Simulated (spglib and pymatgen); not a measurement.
Simulated powder pattern, Fe Kα, λ = 1.93735 Å (kinematic, ideal powder, no thermal factors, no anomalous dispersion; the 14 strongest lines at most, above 1 %, up to 2θ = 90°):

```tsv
2θ (°)	I/Imax (%)
18.39	6.2
30.25	100
35.63	5.5
37.27	16
43.30	57
47.41	3.4
53.73	43
57.28	1.6
62.90	37
66.14	1.6
71.37	20
75.44	5.4
79.44	13
87.30	25
```

To which candidate does the pattern belong?
A. Cs2TbCuCl6, Fm-3m (No. 225), a = b = c = 10.5586 Å, α = β = γ = 90.00°
B. Cs2SmCuCl6, Fm-3m (No. 225), a = b = c = 10.5020 Å, α = β = γ = 90.00°
C. Cs2CuBiCl6, Fm-3m (No. 225), a = b = c = 10.6304 Å, α = β = γ = 90.00°

B, Cs2SmCuCl6, Fm-3m (No. 225), a = b = c = 10.5020 Å, α = β = γ = 90.00°

Other candidates: Cs2TbCuCl6, DFT-relaxed, Materials Project mp-1113207; Cs2CuBiCl6, DFT-relaxed, Materials Project mp-1111471.

The structure is the DFT-relaxed one (GGA, GGA+U or r2SCAN) of Materials Project entry mp-1111449. Worked out with spglib and pymatgen to 0.01 Å.
